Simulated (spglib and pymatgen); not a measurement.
Space group Imm2 (No. 44); a = 3.9808 Å, b = 4.1563 Å, c = 14.3984 Å, α = 90.00°, β = 90.00°, γ = 90.00°

```csv
atom,site,symmetry,x,y,z
Ce,2b,mm2,0.5000,0.0000,0.2476
Ce,2a,mm2,0.0000,0.0000,0.0022
Si,2b,mm2,0.0000,0.5000,0.3253
Si,2a,mm2,0.0000,0.0000,0.5868
Ni,2b,mm2,0.0000,0.5000,0.1650
Pt,2a,mm2,0.0000,0.0000,0.4152
```

**Question.** Do the factor-group analysis of the Γ-point phonons.

**Answer.** Point group mm2, 6 atoms in the primitive cell, 18 modes. Γ = 6A1 + 6B1 + 6B2. Acoustic: A1 + B1 + B2. IR active: 5A1 + 5B1 + 5B2. Raman active: 5A1 + 5B1 + 5B2. Silent: none. (Labels as in phonopy's character tables, standard setting.)

Coordinates from mp-1226865 of the Materials Project (computed, not measured). Analysis: spglib and pymatgen, 0.01 Å.
